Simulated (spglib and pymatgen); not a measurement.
Space group Amm2 (No. 38); a = 4.0598 Å, b = 4.0246 Å, c = 21.4239 Å, α = 90.00°, β = 90.00°, γ = 90.00°

```
atom  site  symmetry       x       y       z
----  ----  --------  ------  ------  ------
Tb      2b       mm2  0.5000  0.5000  0.2771
Tb      2b       mm2  0.5000  0.5000  0.6139
Ni      2a       mm2  0.0000  0.0000  0.5554
Ge      2b       mm2  0.5000  0.5000  0.9987
Ge      2b       mm2  0.5000  0.5000  0.8821
Ge      2a       mm2  0.0000  0.0000  0.9985
Ge      2a       mm2  0.0000  0.0000  0.8813
Ge      2a       mm2  0.0000  0.0000  0.6629
Ge      2a       mm2  0.0000  0.0000  0.2370
```

### Question
List all atoms of the conventional cell.

### Answer
18 atoms, in fractional coordinates:

```
atom       x       y       z
----  ------  ------  ------
Tb    0.5000  0.0000  0.7771
Tb    0.5000  0.5000  0.2771
Tb    0.5000  0.0000  0.1139
Tb    0.5000  0.5000  0.6139
Ni    0.0000  0.0000  0.5554
Ni    0.0000  0.5000  0.0554
Ge    0.5000  0.0000  0.4987
Ge    0.5000  0.5000  0.9987
Ge    0.5000  0.0000  0.3821
Ge    0.5000  0.5000  0.8821
Ge    0.0000  0.0000  0.9985
Ge    0.0000  0.5000  0.4985
Ge    0.0000  0.0000  0.8813
Ge    0.0000  0.5000  0.3813
Ge    0.0000  0.0000  0.6629
Ge    0.0000  0.5000  0.1629
Ge    0.0000  0.0000  0.2370
Ge    0.0000  0.5000  0.7370
```

Structure: Materials Project mp-1206011, relaxed with DFT. Worked out with spglib and pymatgen to 0.01 Å.
